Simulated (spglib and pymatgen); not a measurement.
A powder of K(OsO3)2 is cubic.

Simulated powder pattern, Cu Kα, λ = 1.54184 Å (kinematic, ideal powder, no thermal factors, no anomalous dispersion; the 18 strongest lines at most, above 1 %, up to 2θ = 90°):

```
2θ (°)  I/Imax (%)
------  ----------
15.14          100
29.22           92
30.55           79
35.42           20
38.72           15
46.56           30
50.96           41
53.48           21
59.83           14
60.59           35
63.60          8.1
65.79           14
71.49           22
74.95          6.4
82.39          9.6
83.06           15
85.73           12
87.72          7.6
```

**Question.** Assign Miller indices and find the cell.

**Answer.** With 1/d² = (h² + k² + l²)/a², the values of sin²θ stand in the ratios 3 : 11 : 12 : 16 : 19 : 27 : 32 : 35 : 43 : 44 : 48 : 51 : 59 : 64 : 75 : 76 : 80 : 83. Centring F, a = b = c = 10.1364 Å, α = β = γ = 90.00°. Lines: 15.14° (111), 29.22° (311), 30.55° (222), 35.42° (400), 38.72° (331), 46.56° (511)+(333), 50.96° (440), 53.48° (531), 59.83° (533), 60.59° (622), 63.60° (444), 65.79° (551)+(711), 71.49° (731)+(553), 74.95° (800), 82.39° (751)+(555), 83.06° (662), 85.73° (840), 87.72° (753)+(911). The structure behind the pattern has space group Fd-3m, origin choice 1 (No. 227); the lines alone need not fix it.

Structure: Materials Project mp-4788, relaxed with DFT. Worked out with spglib and pymatgen to 0.01 Å.
